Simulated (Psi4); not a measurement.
Psi4 1.11, M06-2X/def2-svp: Y(Cl)2(mal) ([Cl][Y]1([Cl])[O]C=CC=[O]->1), 11 atoms. The geometry is a generated start, not checked to be a minimum at this level.

```json
{
  "task": "gradient",
  "method": "m06-2x",
  "basis": "def2-svp",
  "memory": "7 GB",
  "scf_type": "df (default)",
  "guess": "auto, which took SAD (default)",
  "diis_max_vecs": "10 (default)",
  "scf_initial_accelerator": "adiis (default)",
  "e_convergence": "1e-08 (default)",
  "d_convergence": "1e-08 (default)",
  "effective_core_potentials": "those of the basis set, past Kr",
  "basis functions (reference run)": "152",
  "grid points (reference run)": "1988180"
}
```

```xyz
11

Y     -1.5565     1.0006    -0.2510
Cl    -3.7207     0.3592     0.4020
Cl    -1.7201     3.1521    -1.1833
C      1.2979    -0.8378     0.1956
C      0.9095     0.0278     1.2202
O     -0.1018     0.7819     1.2414
O     -0.4665    -0.4149    -1.3482
C      0.5971    -0.9996    -1.0005
H      2.1961    -1.4162     0.3385
H      1.5496     0.0565     2.1144
H      1.0154    -1.7097    -1.7292
```
Charge 0, spin multiplicity 1.

The reference run has dft_radial_points = 200, dft_spherical_points = 974, dft_pruning_scheme = none (default); it is not itself proven converged. One run each, on a shared machine, so no times are given.

Settings tried, all else as in the reference:
- dft_radial_points = 99, dft_spherical_points = 590, dft_pruning_scheme = treutler
- dft_radial_points = 75 (default), dft_spherical_points = 302 (default)
- dft_radial_points = 75 (default), dft_spherical_points = 302 (default), dft_pruning_scheme = treutler
- dft_radial_points = 99, dft_spherical_points = 590, dft_pruning_scheme = robust
- dft_radial_points = 99, dft_spherical_points = 590
- dft_radial_points = 50, dft_spherical_points = 194
- dft_radial_points = 25, dft_spherical_points = 50
- dft_radial_points = 75 (default), dft_spherical_points = 434
- dft_radial_points = 35, dft_spherical_points = 110
- dft_radial_points = 75 (default), dft_spherical_points = 302 (default), dft_pruning_scheme = robust
- dft_radial_points = 150, dft_spherical_points = 770

**Question.** Which of these stay within 10 meV/atom in energy, 100 meV/Å in forces (largest component) of the reference run?

**Answer.** Within it: dft_radial_points = 150, dft_spherical_points = 770; dft_radial_points = 99, dft_spherical_points = 590; dft_radial_points = 99, dft_spherical_points = 590, dft_pruning_scheme = robust; dft_radial_points = 75 (default), dft_spherical_points = 434; dft_radial_points = 75 (default), dft_spherical_points = 302 (default), dft_pruning_scheme = robust; dft_radial_points = 75 (default), dft_spherical_points = 302 (default); dft_radial_points = 75 (default), dft_spherical_points = 302 (default), dft_pruning_scheme = treutler; dft_radial_points = 99, dft_spherical_points = 590, dft_pruning_scheme = treutler. Outside: dft_radial_points = 50, dft_spherical_points = 194; dft_radial_points = 35, dft_spherical_points = 110; dft_radial_points = 25, dft_spherical_points = 50.

```json
[
 {"setting": "the reference", "grid points": "1988180", "energy against the reference": "—", "difference in forces (largest component)": "—"},
 {"setting": "dft_radial_points = 150, dft_spherical_points = 770", "grid points": "1184928", "energy against the reference": "+0.013 meV/atom", "difference in forces (largest component)": "2.9 meV/Å"},
 {"setting": "dft_radial_points = 99, dft_spherical_points = 590", "grid points": "602574", "energy against the reference": "+0.24 meV/atom", "difference in forces (largest component)": "9.6 meV/Å"},
 {"setting": "dft_radial_points = 99, dft_spherical_points = 590, dft_pruning_scheme = robust", "grid points": "435654", "energy against the reference": "+0.24 meV/atom", "difference in forces (largest component)": "9.6 meV/Å"},
 {"setting": "dft_radial_points = 75 (default), dft_spherical_points = 434", "grid points": "336649", "energy against the reference": "+0.75 meV/atom", "difference in forces (largest component)": "10 meV/Å"},
 {"setting": "dft_radial_points = 75 (default), dft_spherical_points = 302 (default), dft_pruning_scheme = robust", "grid points": "167044", "energy against the reference": "−0.087 meV/atom", "difference in forces (largest component)": "27 meV/Å"},
 {"setting": "dft_radial_points = 75 (default), dft_spherical_points = 302 (default)", "grid points": "234302", "energy against the reference": "−0.061 meV/atom", "difference in forces (largest component)": "28 meV/Å"},
 {"setting": "dft_radial_points = 75 (default), dft_spherical_points = 302 (default), dft_pruning_scheme = treutler", "grid points": "138004", "energy against the reference": "+0.064 meV/atom", "difference in forces (largest component)": "33 meV/Å"},
 {"setting": "dft_radial_points = 99, dft_spherical_points = 590, dft_pruning_scheme = treutler", "grid points": "337494", "energy against the reference": "+0.41 meV/atom", "difference in forces (largest component)": "39 meV/Å"},
 {"setting": "dft_radial_points = 50, dft_spherical_points = 194", "grid points": "102038", "energy against the reference": "−19 meV/atom", "difference in forces (largest component)": "92 meV/Å"},
 {"setting": "dft_radial_points = 35, dft_spherical_points = 110", "grid points": "40556", "energy against the reference": "−92 meV/atom", "difference in forces (largest component)": "860 meV/Å"},
 {"setting": "dft_radial_points = 25, dft_spherical_points = 50", "grid points": "13218", "energy against the reference": "+450 meV/atom", "difference in forces (largest component)": "1200 meV/Å"}
]
```

Total energies are compared; such shifts often cancel in part in energy differences. The gradients leave out the derivatives of the grid weights. No test of the SCF solution's stability was run. The tolerance is a choice made for this comparison.
